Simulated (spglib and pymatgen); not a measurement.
A powder of Hf₅MnSb₂ is tetragonal.

Simulated powder pattern, Cu Kα, λ = 1.54184 Å (kinematic, ideal powder, no thermal factors, no anomalous dispersion; the 18 strongest lines at most, above 1 %, up to 2θ = 90°):

| 2θ (°) | I/Imax (%) |
|---|---|
| 25.75 | 15 |
| 32.50 | 23 |
| 33.72 | 49 |
| 34.56 | 8.5 |
| 34.79 | 16 |
| 36.51 | 24 |
| 36.74 | 28 |
| 37.62 | 100 |
| 40.18 | 30 |
| 52.93 | 8.6 |
| 54.18 | 9.3 |
| 58.76 | 10 |
| 59.07 | 13 |
| 59.62 | 14 |
| 59.77 | 18 |
| 61.39 | 24 |
| 70.91 | 10 |
| 78.00 | 11 |

Task: What lattice and cell parameters give these lines?

Result: Centring I, a = 10.941 Å, b = 10.941 Å, c = 5.510 Å, α = 90.00°, β = 90.00°, γ = 90.00°. Lines: 25.75° (310), 32.50° (002), 33.72° (321), 34.56° (112), 34.79° (330), 36.51° (202), 36.74° (420), 37.62° (411), 40.18° (222), 52.93° (620), 54.18° (512), 58.76° (323), 59.07° (631), 59.62° (532), 59.77° (710)+(550), 61.39° (413), 70.91° (642), 78.00° (802). The structure behind the pattern has space group I4/mcm (No. 140); the lines alone need not fix it.

The structure is the DFT-relaxed one (GGA, GGA+U or r2SCAN) of Materials Project entry mp-1212462. By spglib and pymatgen, symprec 0.01 Å.
